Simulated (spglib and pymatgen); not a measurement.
Simulated powder pattern, Cu Kα, λ = 1.54184 Å (kinematic, ideal powder, no thermal factors, no anomalous dispersion; the 14 strongest lines at most, above 1 %, up to 2θ = 90°):

```csv
2θ (°),I/Imax (%)
15.39,18
19.85,15
20.86,22
23.64,25
25.68,14
26.36,22
28.95,100
29.37,63
29.96,47
42.45,23
44.99,33
45.83,30
47.28,25
58.76,19
```

### Question
To which candidate does the pattern belong?
A) KAs3(PbO3)4, P6₃ (No. 173), a = b = 10.3304 Å, c = 7.5260 Å, α = β = 90.00°, γ = 120.00°
B) KNb4AsO13, Cmc2₁ (No. 36), a = 10.6736 Å, b = 10.5018 Å, c = 10.1974 Å, α = β = γ = 90.00°
C) K2Mn3(AsO4)3, C2/c (No. 15), a = 12.3568 Å, b = 13.0348 Å, c = 6.9974 Å, α = γ = 90.00°, β = 113.54°

### Answer
A, KAs3(PbO3)4, P6₃ (No. 173), a = b = 10.3304 Å, c = 7.5260 Å, α = β = 90.00°, γ = 120.00°

Other candidates: K2Mn3(AsO4)3, DFT-relaxed, Materials Project mp-1195778; KNb4AsO13, DFT-relaxed, Materials Project mp-1223401.

Coordinates from mp-1223607 of the Materials Project (computed, not measured). (spglib and pymatgen; tolerance 0.01 Å.)
